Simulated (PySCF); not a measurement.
Gas-phase reaction: 4 BO + O₂ ⇌ 2 B₂O₃

Energies from PySCF, thermal terms from the rigid-rotor harmonic-oscillator model, ideal gas at 1 bar. The comparison is the NASA 1993 polynomial table, which mixes measured and estimated data. After a fit of one offset per element over all species, the range-separated, M06-2X, PBE0/def2-QZVP and CCSD(T)/def2-TZVPP enthalpies, where run, lie to one side of the table for BO (+18 kJ/mol): a fault of the table's entry, another state or a shared error of the levels is possible; this was not checked at source. † marks an energy on the PBE0/def2-TZVP geometry and frequencies; other levels use their own. CCSD(T) freezes the core. 6-31G* has spherical d functions here. Open shells (unrestricted): BO (multiplicity 2), O₂ (multiplicity 3); the rest are closed-shell singlets. B3LYP is the form with VWN-RPA correlation. CCSD(T) isn't extrapolated to the basis-set limit; its ΔH°(298 K) is -1660.5 kJ in def2-SVP and -1673.6 kJ in def2-TZVPP. The harmonic model lacks anharmonicity and excited electronic states, which grow with temperature; levels with a mode under 35 cm⁻¹ are left out. Soft modes under 120 cm⁻¹ make the harmonic entropy rough for B₂O₃. The table's entry may be an old estimate for BO, B₂O₃ (not checked at source).

log10 K (1 bar standard state):

```tsv
T (K)	table	B3LYP/6-31G*	B3LYP/def2-TZVP†	BLYP/def2-TZVP†	CCSD(T)/def2-SVP†
500	151.1	154.8	153.1	148.0	150.0
600	122.0	125.2	123.7	119.4	121.1
1400	39.1	40.7	39.9	38.1	38.8
1800	25.4	26.7	26.1	24.7	25.3
2000	20.6	21.9	21.3	20.0	20.5
```
Ten kJ in ΔG° is worth 1.04 decades in K at 500 K and 0.26 at 2000 K.
